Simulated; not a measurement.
**Lattice dynamics of LiZrN (built on the sites of a database entry of NaSnN)**

Task: relax LiZrN (built on the sites of a database entry of NaSnN), then find its harmonic phonons.

Calculated with an electronic-structure code; DFT PBEsol, scalar-relativistic, plane waves, PAW.

Report form: the programs' logs are mostly left out.

The structure was built from a prototype and need not be the compound's stable phase.

## (1) Starting point

It takes space group P6_3mc (No. 186, hexagonal). The conventional cell has a = 3.353 Å, b = 3.353 Å, c = 10.966 Å, α = 90.00°, β = 90.00°, γ = 120.00°. Nearest to Li lie 3 N at 2.53 Å. Nearest to Zr lie 3 N at 2.21 Å. Nearest to N lie 3 Zr at 2.21 Å and 3 Li at 2.53 Å. Farther neighbours and most contacts between anions are not listed.

## (2) Coarse relaxation

A rough relaxation comes first, because large forces or stress need no tight tolerances yet.

input.yaml reads:

```yaml
crystal:
  lattice:
    - [3.35331, 0.0, 0.0]
    - [-1.67665, 2.90405, 0.0]
    - [0.0, 0.0, 10.96616]
  atoms:
    - { symbol: Li, position: [0.3333333333, 0.6666666667, 0.2466] }
    - { symbol: Li, position: [0.6666666667, 0.3333333333, 0.7466] }
    - { symbol: Zr, position: [0.0, 0.0, 4.0e-05] }
    - { symbol: Zr, position: [0.0, 0.0, 0.50004] }
    - { symbol: "N", position: [0.6666666667, 0.3333333333, 0.098] }
    - { symbol: "N", position: [0.3333333333, 0.6666666667, 0.598] }
kpoints:
  mp_grid: { grid: [9, 9, 2] }
hamiltonian:
  xc: pbesol
scf:
  occupations: { method: gaussian, width: 0.1 }
output:
  forces: true
  stress: true
  eigenvalues: true
relax:
  adjacent_minimum: "off"
  f_tol: 0.05
  max_steps: 80
  cell: { stress_tol: 0.5 }
```

Run with:

```console
$ dft run input.yaml --threads 8 --pin off --max-ram 14336MiB --backend cpu --events-out ev --progress --plain --runs-dir out
```

Run time: 5.1 s. Hardware: 8 threads of Intel Xeon Platinum 8488C (Sapphire Rapids), shared host; peak memory 0.58 GiB.

Relaxation path:

```
step  energy less that of the first step (eV)  largest force component (eV/Å)  pressure (GPa)  volume (Å³)
   1                                   0.0000                          3.0862          -12.09       106.79
   2                                  -0.9475                          0.5738           -0.14       101.20
   3                                  -0.9894                          0.2391            0.89        95.40
   4                                  -1.0129                          0.0160           -0.83        97.66
   5                                  -1.0159                          0.0461           -0.19        97.07
  6*                                  -1.0087                          0.0477           -0.30        97.07
```

Relaxation steps marked * repeat the geometry before them on a plane-wave basis chosen anew for their cell, so energy and pressure can jump there.

Forces are held to the 12 operations that the run works with; a distortion that breaks them can't arise in this run.

```
conventional cell, symmetrised  before   after  change
                         a (Å)   3.353   3.292  -1.8 %
                         b (Å)   3.353   3.292  -1.8 %
                         c (Å)  10.966  10.341  -5.7 %
              volume (Å³/atom)   17.80   16.18  -9.1 %
```

The atoms that moved most (Å, as changes of fractional coordinates times the final cell):

```
atom     dx     dy      dz  length
 Zr4  0.000  0.000   0.140   0.140
 Zr3  0.000  0.000   0.140   0.140
 Li2  0.000  0.000  -0.122   0.122
 Li1  0.000  0.000  -0.122   0.122
  N5  0.000  0.000  -0.018   0.018
  N6  0.000  0.000  -0.018   0.018
```

The relaxed structure:

```
Li Zr N
1.0
     3.29227    0.00000    0.00000
    -1.64613    2.85119    0.00000
     0.00000    0.00000   10.34066
Li Zr N
2 2 2
Direct
  0.33333 0.66667 0.23480
  0.66667 0.33333 0.73480
  0.00000 0.00000 0.01356
  0.00000 0.00000 0.51356
  0.66667 0.33333 0.09627
  0.33333 0.66667 0.59627
```

A gap read on the k-mesh alone can miss the band edges.

Numbers from this step:

| Item | Value |
| --- | --- |
| pressure | -0.2976 GPa |
| volume per atom | 16.18 Å³ |
| gap on the k-mesh | 0.2814 eV |
| direct gap on mesh | 0.3116 eV |

In this step the volume went from 17.80 to 16.18 Å³/atom.

## (3) Bringing the structure to rest, smearing width 0.01 eV

Harmonic phonons are second derivatives at a point where the forces vanish, and they are wanted at zero stress, so atoms and cell are relaxed first.

input.yaml reads:

```yaml
crystal:
  lattice:
    - [3.2922682327, -2.8342e-06, 0.0]
    - [-1.6461316619, 2.8511893427, 0.0]
    - [0.0, 0.0, 10.3406597135]
  atoms:
    - { symbol: Li, position: [0.3333333333, 0.6666666667, 0.2348032347] }
    - { symbol: Li, position: [0.6666666667, 0.3333333333, 0.7348032347] }
    - { symbol: Zr, position: [0.0, 0.0, 0.0135637829] }
    - { symbol: Zr, position: [0.0, 0.0, 0.5135637829] }
    - { symbol: "N", position: [0.6666666667, 0.3333333333, 0.0962729825] }
    - { symbol: "N", position: [0.3333333333, 0.6666666667, 0.5962729825] }
kpoints:
  mp_grid: { grid: [12, 12, 4] }
hamiltonian:
  xc: pbesol
scf:
  occupations: { method: gaussian, width: 0.01 }
output:
  forces: true
  stress: true
  eigenvalues: true
relax:
  adjacent_minimum: "off"
  f_tol: 0.005
  max_steps: 80
  cell: { stress_tol: 0.05 }
```

The job ended after 12 s (8 threads; peak memory 0.63 GiB).

The steps of the relaxation:

```
step  energy less that of the first step (eV)  largest force component (eV/Å)  pressure (GPa)  volume (Å³)
   1                                   0.0000                          0.0220           -0.32        97.07
   2                                   0.0016                          0.1160            0.38        95.53
   3                                  -0.0013                          0.0126           -0.08        96.59
   4                                  -0.0016                          0.0087            0.02        96.44
   5                                  -0.0016                          0.0174           -0.07        96.46
   6                                  -0.0016                          0.0032            0.00        96.44
  7*                                  -0.0008                          0.0032           -0.01        96.44
```

Relaxation steps marked * repeat the geometry before them on a plane-wave basis chosen anew for their cell, so energy and pressure can jump there. Relaxation steps 2, 5 were tried and not accepted.

Forces are held to the 12 operations that the run works with; a distortion that breaks them can't arise in this run.

```
conventional cell, symmetrised  before   after  change
                         a (Å)   3.292   3.287  -0.2 %
                         b (Å)   3.292   3.287  -0.2 %
                         c (Å)  10.341  10.305  -0.3 %
              volume (Å³/atom)   16.18   16.07  -0.6 %
```

The relaxed structure:

```xyz
6
Lattice="3.2873 0.0000 0.0000 -1.6436 2.8469 0.0000 0.0000 0.0000 10.3048" Properties=species:S:1:pos:R:3 pbc="T T T"
Li    0.0000    1.8979    2.4197
Li    1.6436    0.9490    7.5721
Zr    0.0000    0.0000    0.1357
Zr    0.0000    0.0000    5.2881
N     1.6436    0.9490    0.9961
N     0.0000    1.8979    6.1485
```

This step gave:

- pressure: -0.01131 GPa
- volume per atom: 16.07 Å³
- gap on the k-mesh: 0.04895 eV
- direct gap on mesh: 0.04895 eV

In this step the volume went from 16.18 to 16.07 Å³/atom.

## (4) Relaxation, smearing width 0.1 eV

The relaxation is repeated from its end, on the mesh and smearing that suit the cell and gap now reached.

input.yaml, the sections that differ from step 3:

```yaml
crystal:
  lattice:
    - [3.2872776649, -2.8299e-06, 0.0]
    - [-1.6436363817, 2.8468673821, 0.0]
    - [0.0, 0.0, 10.3048298783]
  atoms:
    - { symbol: Li, position: [0.3333333333, 0.6666666667, 0.2348083861] }
    - { symbol: Li, position: [0.6666666667, 0.3333333333, 0.7348083861] }
    - { symbol: Zr, position: [0.0, 0.0, 0.013168839] }
    - { symbol: Zr, position: [0.0, 0.0, 0.513168839] }
    - { symbol: "N", position: [0.6666666667, 0.3333333333, 0.096662775] }
    - { symbol: "N", position: [0.3333333333, 0.6666666667, 0.596662775] }
scf:
  occupations: { method: gaussian, width: 0.1 }
# kpoints, hamiltonian, output, relax: as in step 3
```

Elapsed: 8 s, on 8 threads; peak memory 0.63 GiB.

Little changed from the start: no atom moved by 0.005 Å and no cell edge by 0.1 %.

Numbers from this step:

* pressure: 0.006336 GPa
* volume per atom: 16.06 Å³
* gap on the k-mesh: 0.04910 eV
* direct gap on mesh: 0.04910 eV

In this step the volume went from 16.07 to 16.06 Å³/atom.

## (5) Tight relaxation

Phonons need a cell at rest on their own settings, so the relaxation is repeated with tight tolerances on forces and stress on the k mesh and occupations of the first response run.

input.yaml, the sections that differ from step 4:

```yaml
crystal:
  lattice:
    - [3.2870858181, -2.8297e-06, 0.0]
    - [-1.6435404584, 2.8467012378, 0.0]
    - [0.0, 0.0, 10.2977056616]
  atoms:
    - { symbol: Li, position: [0.3333333333, 0.6666666667, 0.2346093766] }
    - { symbol: Li, position: [0.6666666667, 0.3333333333, 0.7346093766] }
    - { symbol: Zr, position: [0.0, 0.0, 0.013212063] }
    - { symbol: Zr, position: [0.0, 0.0, 0.513212063] }
    - { symbol: "N", position: [0.6666666667, 0.3333333333, 0.0968185605] }
    - { symbol: "N", position: [0.3333333333, 0.6666666667, 0.5968185605] }
relax:
  adjacent_minimum: "off"
  f_tol: 0.001
  max_steps: 60
  cell: { stress_tol: 0.01 }
# kpoints, hamiltonian, scf, output: as in step 4
```

Wall time 7.5 s (8 threads); peak memory 0.62 GiB.

Little changed from the start: no atom moved by 0.005 Å and no cell edge by 0.1 %.

Numbers from this step:

```
pressure           : 7.40e-5 GPa
gap on the k-mesh  : 0.04827 eV
direct gap on mesh : 0.04827 eV
```

The largest force component left is 0.73 meV/Å and the pressure is 0.000 GPa, within the tolerances set. The cell now holds 16.06 Å³/atom.

## (6) Linear response at the zone centre

The zone centre comes first: it holds the modes that light can see, as far as symmetry allows. No field response is asked, and the gap on the mesh is small against the smearing.

input.yaml reads:

```yaml
crystal:
  lattice:
    - [3.2867975487, -2.8295e-06, 0.0]
    - [-1.643396324, 2.846451589, 0.0]
    - [0.0, 0.0, 10.2990244531]
  atoms:
    - { symbol: Li, position: [0.3333333333, 0.6666666667, 0.2345467228] }
    - { symbol: Li, position: [0.6666666667, 0.3333333333, 0.7345467228] }
    - { symbol: Zr, position: [0.0, 0.0, 0.013211566] }
    - { symbol: Zr, position: [0.0, 0.0, 0.513211566] }
    - { symbol: "N", position: [0.6666666667, 0.3333333333, 0.0968817113] }
    - { symbol: "N", position: [0.3333333333, 0.6666666667, 0.5968817113] }
kpoints:
  mp_grid: { grid: [12, 12, 4] }
hamiltonian:
  xc: pbesol
scf:
  occupations: { method: gaussian, width: 0.1 }
output:
  eigenvalues: true
phonons:
  method: dfpt
```

The job ended after 31 s (8 threads; peak memory 1.8 GiB).

This step gave:

```
gap on the k-mesh                                       : 0.04828 eV
sum-rule residual before enforcement                    : 2.84e-5 eV/Å²
point group                                             : 6mm
highest optical mode at the zone centre (no LO-TO term) : 485.0 cm⁻¹
lowest optical zone-centre mode                         : 32.06 cm⁻¹
```

Without the LO-TO term. Patterns of degenerate modes are one choice out of their space. The modes at Γ (shares of kinetic energy by element, %):

```
mode  frequency (cm⁻¹)  symmetry  Li %  Zr %  N %
   1               0.0  acoustic     6    81   12
   2               0.0  acoustic     6    81   12
   3               0.0  acoustic     6    81   12
   4              32.1        E2     3    83   13
   5              32.1        E2     3    83   13
   6              95.3        B1     1    86   12
   7             190.5        E2    96     4    0
   8             190.5        E2    96     4    0
   9             195.0        E1    94     6    0
  10             195.0        E1    94     6    0
  11             330.8        B1    91     0    9
  12             335.9        A1    89     2    9
  13             468.3        E2     0    13   87
  14             468.3        E2     0    13   87
  15             471.8        B1     8    14   78
  16             475.5        A1     5    17   78
  17             485.0        E1     0    13   87
  18             485.0        E1     0    13   87
```

Displacements in mode 4 (32.1 cm⁻¹), the largest set to 1:
```
Li1  0.73  0.64  0.00
Li2 -0.73 -0.64  0.00
Zr3  0.98  0.86  0.00
Zr4 -0.98 -0.86  0.00
N5   1.00  0.88  0.00
N6  -1.00 -0.88  0.00
```

Displacements in mode 15 (471.8 cm⁻¹), the largest set to 1:
```
Li1  0.00  0.00 -0.46
Li2  0.00  0.00  0.46
Zr3  0.00  0.00  0.16
Zr4  0.00  0.00 -0.16
N5   0.00  0.00 -1.00
N6   0.00  0.00  1.00
```

Before it was imposed, the acoustic sum rule was missed by 2.8e-5 eV/Å². Small misses are needed for a sound result but don't prove that mesh and cutoff are converged. The lowest optical mode is real, 32.1 cm⁻¹.

## (7) Phonons on a q mesh

The mesh has a single point along some directions, so zone-edge points there are not solved. Linear response on a 3×3×1 q mesh gives force constants as far as a supercell of that size would.

input.yaml: that of step 6 with these lines changed.

```diff
@@ -22 +22,9 @@
   method: dfpt
+  qmesh: [3, 3, 1]
+  temperatures: { t_max: 1000, t_step: 50 }
+  qpath:
+    path:
+      - [[0.0, 0.0, 0.0], [0.5, 0.0, 0.0], [0.33333333, 0.33333333, 0.0], [0.0, 0.0, 0.0], [0.0, 0.0, 0.5], [0.5, 0.0, 0.5], [0.33333333, 0.33333333, 0.5], [0.0, 0.0, 0.5]]
+      - [[0.5, 0.0, 0.5], [0.5, 0.0, 0.0]]
+      - [[0.33333333, 0.33333333, 0.5], [0.33333333, 0.33333333, 0.0]]
+    npoints: 10
```

Wall time 4 min (8 threads); peak memory 3.6 GiB.

This step gave:

```yaml
sum_rule_residual_before_enforcement: 3.83e-5 eV/Å²
lowest_mode_on_the_q_mesh_acoustic_modes_at_gamma_apart: 32.06 cm⁻¹
highest_frequency_at_a_solved_wavevector_no_lo_to_term_at_gamma: 596.3 cm⁻¹
```

Frequencies (cm⁻¹) solved at each irreducible wavevector; negative means imaginary. Frequencies by wavevector, by row:

```
q in reciprocal lattice units  star  mode 1  mode 2  mode 3  mode 4  mode 16  mode 17  mode 18
                        0 0 0     1       0       0       0    32.1    475.5      485      485
                   0 0.3333 0     6    89.9   101.1   117.8   132.2    487.1    560.5    566.4
              0.3333 0.3333 0     2    76.7   151.5   182.1   182.1    525.9      589    596.3
```

Symmetry leaves 3 wavevectors to solve. The lowest mode among them, the acoustic zeros apart, lies at Γ and is real, 32.1 cm⁻¹.

## (8) Isotope substitution, element Li, natural mass 6.94 amu

An isotope changes the mass and not the force constants, so no new electronic calculation is needed; the shifts show which modes move this element.

(Part 1 of 2 ends here.)

[Logs are printed without paths, hosts, clocks, repeated set-up lines and the standing remarks that a program may print on its own settings, such as how far it seeks lower states.]

[Hosts, paths, dates, database ids (printed as entryN), source tags and the programs' standing remarks are cut or masked in the printed files.]
